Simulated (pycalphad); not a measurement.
CALPHAD calculation (pycalphad, COST 507 light-alloy database (1999)), 1 atm. The data set is of 1999 and partly superseded. Phase fractions are per mole of atoms.

Question: Give the equilibrium state of Fe-54.5Ti (at.%) at 957 °C.

Answer: 
```
T = 1230.00 K, P = 101325 Pa, N = 1 mol of atoms
G = -80090 J/mol, H = 10894 J/mol, S = 73.97 J/(mol K)  (SER reference)
chemical potentials (J/mol): Fe -99148, Ti -64180
phase             fraction      x(Fe)      x(Ti)
FETI                0.8495     0.5000     0.5000
BCC_A2              0.1505     0.2009     0.7991
```

Question: Give the equilibrium state of Fe-54.5Ti (at.%) at 1157 °C.

Answer: 
```
T = 1430.00 K, P = 101325 Pa, N = 1 mol of atoms
G = -95566 J/mol, H = 20880 J/mol, S = 81.43 J/(mol K)  (SER reference)
chemical potentials (J/mol): Fe -110607, Ti -83009
phase             fraction      x(Fe)      x(Ti)
FETI                0.7395     0.5000     0.5000
LIQUID              0.2605     0.3273     0.6727
```

Database names, with the compositions (at.%) that they take in these runs: FETI: Fe 50 Ti 50. BCC_A2 is bcc.
